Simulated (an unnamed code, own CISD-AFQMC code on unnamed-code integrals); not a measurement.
H2NS, SMILES `N[S+]` (excited triplet) (charge 1, multiplicity 3). This triplet is an excited state, 0.64 eV above the relaxed singlet at the level composite: frozen-core CCSD(T) with HF/cc-pV5Z and the correlation energy extrapolated as X^-3 from cc-pVQZ and cc-pV5Z, plus CCSDT(Q) minus CCSD(T) in cc-pVTZ // B3LYP-D3(BJ)/def2-TZVP (unnamed code).

Z-matrix (Å, degrees):
```
N
H 1 1.0210
H 1 1.0210 2 117.32
S 1 1.6010 2 121.34 3 180.00
```
Charge +1, spin multiplicity 3.

Frozen-core energies in cc-pVTZ from the unnamed code at a geometry from B3LYP-D3(BJ)/def2-TZVP; the HF reference has <S^2> = 2.04 and the T1 diagnostic is 0.016.

```tsv
level	energy (Ha)
HF	-452.86039
MP2	-453.19298
CCSD	-453.21931
CCSD(T)	-453.23422
```

Q: Estimate the energies of CCSDT, phaseless AFQMC, CISD trial (own CISD-AFQMC code on the unnamed code integrals; ±0.37 mHa) and CCSDT(Q), and give each level's difference from CCSDT(Q).

A: 
| level | energy (Ha) | difference from CCSDT(Q) (mHa) |
|---|---|---|
| MP2 | -453.19298 | 42.93 |
| CCSD | -453.21931 | 16.60 |
| CCSD(T) | -453.23422 | 1.69 |
| CCSDT | -453.23507 | 0.84 |
| phaseless AFQMC, CISD trial (own CISD-AFQMC code on the unnamed code integrals; ±0.37 mHa) | -453.23520 | 0.71 |
| CCSDT(Q) | -453.23591 | 0.00 |
